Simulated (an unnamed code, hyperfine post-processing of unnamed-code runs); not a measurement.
# A contact shift by hand: 7Li in LiMnAsO5

A spin-polarised calculation (DFT, r2SCAN, plane-wave PAW, default files (PAW set soft_2), collinear spin, scalar-relativistic; the unnamed code) with all Mn moments parallel (S = 1.5 each) puts a spin density ρ↑ − ρ↓ of 0.03155 e/Å³, counted along the moments, at one Li nucleus (4 Mn through links of 94 to 102° (2) and 113 to 117° (3)). Take g = 2, spin-only moments and Θ = 0 K (a pure Curie law); γ/2π of 7Li is 16.5483 MHz/T.

**Task.** Find the contact field, the hyperfine constant and the contact shift at 340 K and 290 K, supposing that the crystal is a paramagnet with these local moments at both.

1. A spin density ρ_s carries a moment density μB ρ_s, and the contact field is B_c = (2μ₀/3) μB ρ_s. For 1 e/Å³ that is 7.769 T, so B_c = 0.2451 T.

2. With H = A S·I summed over the ions, A = γB_c/(2πS) = 16.5483 × 0.2451 / 1.5 = 2.70 MHz.

3. In a field B0 the paramagnet reaches only a fraction of saturation, M/M_sat = g μB (S + 1) B0 / [3 k_B (T − Θ)]. At 340 K this is 3.2927e-03 per tesla, or 2.32 % at 7.05 T.

4. The shift is that fraction of B_c over B0, so B0 drops out: δ = 0.2451 × 3.2927e-03 × 10⁶ = 807 ppm at 340 K.

5. At 290 K it scales by (340 − Θ)/(290 − Θ) = 1.172, to 946 ppm.

6. The sign says that the spin at the nucleus is parallel to the Mn moments, as where half-filled orbitals delocalise onto the site. Over this level and the 2 others of the session's ladder with the same moment and an open gap (any hybrids aside), the field runs from 0.228 to 0.245 T. Spin flips in this cell gave a rough Θ of -165 K, not relied on, which would scale the first shift by 0.67. Orbital and pseudocontact parts are not included.

Wall times in the study that this comes from, which may hold more runs than are used here (unnamed code, LiMnAsO5, 16 atoms), all on 4 threads of Intel Xeon Platinum 8259CL at 2.50GHz (Skylake/Cascade Lake), shared host:

| run | level | k-mesh | cutoff | runs | wall time |
| --- | --- | --- | --- | --- | --- |
| relaxation of atoms and fields at the nuclei | r2SCAN, spin-polarised | 4×4×3 | 500 eV | 1 | 2.5 min |
| SCF and fields at the nuclei | r2SCAN, spin-polarised | 5×5×4 | 500 eV | 3 | 84 to 89 s each |
| SCF and fields at the nuclei | r2SCAN+U, spin-polarised | 5×5×4 | 500 eV | 1 | 72 s |
| SCF and fields at the nuclei | LDA+U, spin-polarised | 5×5×4 | 420 eV | 1 | 41 s |
| SCF and fields at the nuclei (altered settings) | r2SCAN, spin-polarised | 5×5×4 | 500 eV | 2 | 74 to 81 s each |

[Hosts, paths, dates, database ids (printed as entryN), source tags and the programs' standing remarks are cut or masked in the printed files.]
